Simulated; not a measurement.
Input:

Input for the program:
```yaml
crystal:
  periodic: [false, false, false]
  atoms:
    - {symbol: Au, position_ang: [-0.00126760, -0.00826380, -0.73958970]}
    - {symbol: Au, position_ang: [2.35265535, 0.00544869, 0.36574894]}
    - {symbol: Au, position_ang: [-2.35138774, 0.00281510, 0.37384076]}
basis:
  gaussian:
    orbitals: def2-TZVP
hamiltonian:
  xc: b3lyp
  dispersion: d3bj
magnetization: {spin_polarized: true, initial_magnetization: 1}
phonons: {temperatures: {t_min: 298.15, t_max: 298.15, t_step: 100}}
```

Q: What final total energy does it print?

A: -407.39493 Eh (B3LYP-D3(BJ)/def2-TZVP). The basis has 120 functions.

The spin state was set by rule; other spins were not relaxed.
